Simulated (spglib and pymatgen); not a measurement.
Space group R-3c, hexagonal axes (No. 167); a = b = 11.937 Å, c = 12.933 Å, α = β = 90.00°, γ = 120.00°

```
atom  site  symmetry       x       y       z
----  ----  --------  ------  ------  ------
Ba     18e        .2  0.3850  0.3850  0.2500
Cr      6b       -3.  0.0000  0.0000  0.0000
Cr      6a        32  0.0000  0.0000  0.2500
S      36f         1  0.1691  0.1390  0.1214
```

Question: How many optical modes are there at Γ, of which symmetry, and which show in IR and Raman spectra?

Answer: Point group -3m, 22 atoms in the primitive cell, 66 modes. Γ = 4A1g + 6A2g + 10Eg + 5A1u + 7A2u + 12Eu. Acoustic: A2u + Eu. IR active: 6A2u + 11Eu. Raman active: 4A1g + 10Eg. Silent: 6A2g + 5A1u. (Labels as in phonopy's character tables, standard setting.)

Question: Which tensor components does the point group allow?

Answer: 
```
Item                                                                                                   Value
------------------------  ----------------------------------------------------------------------------------
Point group                                                                                              -3m
Centre of inversion                                                                                      yes
Chiral (Sohncke) group                                                                                    no
Spontaneous polarisation                                                                           forbidden
Dielectric tensor                                                      2 independent; non-zero ε11, ε22, ε33
Piezoelectric tensor                                                                                all zero
Elastic tensor            6 independent; non-zero C11, C12, C13, C14, C22, C23, C24, C33, C44, C55, C56, C66
```

(Cartesian frame: a along x, b in the xy plane; Voigt indices.)

The structure is the DFT-relaxed one (GGA, GGA+U or r2SCAN) of Materials Project entry mp-30904. Worked out with spglib and pymatgen to 0.01 Å.
